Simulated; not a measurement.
Input file for the program: R-r2SCAN/def2-TZVPPD on C3H6 (SMILES C=CC) with ghost functions. Files ending in .json are basis or fitting sets from the Basis Set Exchange.

Input for the program:
```yaml
crystal:
  periodic: [false, false, false]
  atoms:
    - {symbol: C, position_ang: [-1.03405904, 0.74914239, 3.68744696]}
    - {symbol: C, position_ang: [-0.24635104, -0.31535733, 3.77626402]}
    - {symbol: C, position_ang: [1.24729477, -0.27950856, 3.82711029]}
    - {symbol: H, position_ang: [-0.62704662, 1.75337275, 3.64441103]}
    - {symbol: H, position_ang: [-2.11181758, 0.65645027, 3.65168979]}
    - {symbol: H, position_ang: [-0.70112142, -1.30185430, 3.81101268]}
    - {symbol: H, position_ang: [1.67760944, -0.84763584, 2.99749345]}
    - {symbol: H, position_ang: [1.62407967, 0.74284842, 3.77500504]}
    - {symbol: H, position_ang: [1.61878074, -0.73679308, 4.74856123]}
basis:
  gaussian:
    orbitals: def2-TZVPPD.json
    ghost_atoms:
      - {symbol: As, position_ang: [-0.13605669, -0.10629191, 0.23012903]}
      - {symbol: H, position_ang: [-1.49708214, 0.57035716, 0.32008947]}
      - {symbol: H, position_ang: [0.04112576, 0.30688381, -1.23118907]}
      - {symbol: H, position_ang: [0.58693711, 1.13624317, 0.73292507]}
hamiltonian:
  xc: {name: r2SCAN}
scf: {lower_state_search: off}
```

The log:

```
WARN dft: RAYON_NUM_THREADS=1 ignored (pool sized by the plan → 1); use --threads N
Functional definition: r2SCAN
these checks for a lower state are left out or cut short: stability, starts, cluster_reference, orbital_swaps, neighbouring_geometries, increment
integrals: 0.29 GiB planned
1431 factors; their error is unknown
mean field: 2.02 GiB planned
mean field evaluation 1: about -3197.7444 eV, gradient 6.3e1 eV
mean field evaluation 2: about -3190.7456 eV, gradient 8.0e1 eV
mean field evaluation 4: about -3207.3027 eV, gradient 8.1e0 eV
mean field evaluation 8: about -3207.4709 eV, gradient 2.1e-1 eV
mean field evaluation 16: about -3207.4347 eV, gradient 2.0e-4 eV
mean field -3207.43466547 eV, -117.8710498787 hartree, gradient 8.4e-6 eV, S^2 0.000000; 0 other end points of the search recorded, 0 dependent functions left out
reference -3207.43467890 eV, -117.8710503722 hartree; 12, 12 occupied and 306, 306 virtual orbitals, 1431 factors
Total energy: -3207.43467890 eV, -117.8710503722 hartree
Checks for a lower state left out: stability, starts, cluster_reference, orbital_swaps, neighbouring_geometries, increment
```

Self-consistency was reached.

Cost: around 8 core-seconds (rough).
